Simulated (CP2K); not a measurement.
A user runs CP2K on Li₂O (Fm-3m, 3 atoms in the cell) and asks whether the run is sound. The aim is a self-consistent single point with DFT PBEsol, GPW, DZVP-MOLOPT-PBE-GTH basis, GTH-PBE potentials (POTENTIAL_UZH).

Input:

```
&GLOBAL
  PROJECT bulk
  RUN_TYPE ENERGY_FORCE
  PRINT_LEVEL LOW
&END GLOBAL
&FORCE_EVAL
  METHOD Quickstep
  STRESS_TENSOR ANALYTICAL
  &DFT
    BASIS_SET_FILE_NAME BASIS_MOLOPT_UZH
    POTENTIAL_FILE_NAME POTENTIAL_UZH
    &QS
      METHOD GPW
      EPS_DEFAULT 1E-10
    &END QS
    &MGRID
      CUTOFF 450
      REL_CUTOFF 50
      NGRIDS 4
    &END MGRID
    &SCF
      SCF_GUESS ATOMIC
      EPS_SCF 1E-6
      MAX_SCF 100
      ADDED_MOS 4
      &DIAGONALIZATION
        ALGORITHM STANDARD
      &END DIAGONALIZATION
      &MIXING
        METHOD BROYDEN_MIXING
        ALPHA 0.3
        NBUFFER 12
      &END MIXING
      &SMEAR ON
        METHOD FERMI_DIRAC
        ELECTRONIC_TEMPERATURE [K] 580.23
      &END SMEAR
    &END SCF
    &KPOINTS
      SCHEME MONKHORST-PACK 8 8 8
      GAMMA_CENTERED T
    &END KPOINTS
    &XC
      &XC_FUNCTIONAL
        &PBE
          PARAMETRIZATION PBESOL
        &END PBE
      &END XC_FUNCTIONAL
    &END XC
    &PRINT
      &MO
        EIGENVALUES T
        OCCUPATION_NUMBERS T
        NDIGITS 8
        FILENAME mo
        &EACH
          QS_SCF 0
        &END EACH
        ADD_LAST NUMERIC
      &END MO
      &MULLIKEN OFF
      &END MULLIKEN
    &END PRINT
  &END DFT
  &SUBSYS
    &CELL
      A 3.29067000 0.00000000 0.00000000
      B 1.64533500 2.84980400 0.00000000
      C 1.64533500 0.94993500 2.68682100
      PERIODIC XYZ
    &END CELL
    &COORD
      Li       0.75000000     0.75000000     0.75000000
      Li       0.25000000     0.25000000     0.25000000
      O        0.00000000     0.00000000     0.00000000
    &END COORD
    &KIND Li
      BASIS_SET DZVP-MOLOPT-PBE-GTH-q3
      POTENTIAL GTH-PBE-q3
    &END KIND
    &KIND O
      BASIS_SET DZVP-MOLOPT-PBE-GTH-q6
      POTENTIAL GTH-PBE-q6
    &END KIND
  &END SUBSYS
  &PRINT
    &FORCES ON
    &END FORCES
    &STRESS_TENSOR ON
    &END STRESS_TENSOR
  &END PRINT
&END FORCE_EVAL
```

The program printed (abridged):

```
 GLOBAL| Method name                                                        CP2K
 GLOBAL| Project name                                                       bulk
 GLOBAL| Run type                                                   ENERGY_FORCE

 TOTAL NUMBERS AND MAXIMUM NUMBERS

   [... lines left out ...]
                        level_shift [a.u.]:                             0.000000
                        added MOs                                         4    0
                        Mixing method:                            BROYDEN_MIXING
                                                charge density mixing in g-space
                        Smear method:                                FERMI_DIRAC
                        Electronic temperature [K]:                        580.2
                        Electronic temperature [a.u.]:                  1.84E-03
                        Accuracy threshold:                             1.00E-10
                        No outer SCF

 Extrapolation method: initial_guess

 Number of electrons:                                                         12
 Number of occupied orbitals:                                                  6
 Number of molecular orbitals:                                                10

 Number of orbital functions:                                                 25
 Number of independent orbital functions:                                     25
 SCF WAVEFUNCTION OPTIMIZATION

  Step     Update method      Time    Convergence         Total energy    Change
     1 NoMix/Diag. 0.30E+00      -     9.72634411       -28.3558205802 -2.84E+01
     2 Broy./Diag. 0.30E+00      -     0.65501185       -23.5704531294  4.79E+00
     3 Broy./Diag. 0.30E+00      -     0.65454591       -25.4658234994 -1.90E+00
     4 Broy./Diag. 0.30E+00      -     0.17933753       -26.1808357266 -7.15E-01
     5 Broy./Diag. 0.30E+00      -     0.08079982       -26.0817123720  9.91E-02
     6 Broy./Diag. 0.30E+00      -     0.00857356       -26.1583308394 -7.66E-02
   [... 2 lines left out ...]
     9 Broy./Diag. 0.30E+00      -     0.00040688       -26.1574194149 -5.97E-04
    10 Broy./Diag. 0.30E+00      -     0.00004206       -26.1576758157 -2.56E-04
    11 Broy./Diag. 0.30E+00      -     0.00000922       -26.1575964499  7.94E-05
    12 Broy./Diag. 0.30E+00      -     0.00000097       -26.1575891840  7.27E-06
  *** SCF run converged in    12 steps ***

  Overlap energy of the core charge distribution:               1.79728823086554
  Self energy of the core charge distribution:                -54.24397074960001
  Core Hamiltonian energy:                                     15.53124995577555
  Hartree energy:                                              18.51094845538109
  Exchange-correlation energy:                                 -7.75307083150523
  Electronic entropic energy:                                  -0.00003424492497
  Fermi energy:                                                 0.24269046414631

  Total energy:                                               -26.15758918402152
  Total energy (extrapolated to T->0):                        -26.15757206155903

   [... lines left out ...]
 STRESS|                        x                   y                   z
 STRESS|      x        6.84639072082E+06   6.83208592922E+06   6.75091082914E+06
 STRESS|      y        6.83208592922E+06   6.70041336674E+06   6.72028230544E+06
 STRESS|      z        6.75091082914E+06   6.72028230544E+06   6.73377856942E+06
 STRESS| 1/3 Trace                                             6.76019421900E+06
```

**Question.** Can these results be used? Check the input.

**Answer.** The run is not sound. The fault is fractional and Cartesian coordinates mixed up. Numbers meant as fractions of the cell vectors were read as lengths, or the reverse, so the atoms sit in the wrong places. To fix it, make label and numbers agree, by changing either. The run converged in 12 iterations without an error; against the sound input the free energy goes up by 43.4 eV/atom, the pressure goes from -1.90 to 676.0 GPa, the largest force goes from 0.000 to 668.3 eV/Å and no clean gap remains on the mesh (levels overlap or are partly filled), against 4.96 eV before. The full log also holds: “WARNING in particle_methods.F:720 :: The distance between the atoms 2  and 3 is only 0.433 angstrom and thus smaller than the threshold of  0.500 angstrom”.

An input that runs soundly differs in these lines (not the only fix; some lines may just follow from the change or write a value another way):
```diff
+      SCALED
```

With that input, the run converged in 11 iterations: free energy E − TS -841.9331 eV; top of the valence band (on the code's own zero) 1.26 eV; gap on the k-point mesh 4.96 eV; pressure -1.90 GPa (DFT PBEsol, GPW, DZVP-MOLOPT-PBE-GTH basis, GTH-PBE potentials (POTENTIAL_UZH)).

On the sound input: the starting cell comes from a database of computed structures (which also holds hypothetical and non-ambient phases and stackings), without a prior relaxation at this level. Values carry the incompleteness of an atom-centred basis. The potentials were made for another functional than the one used.
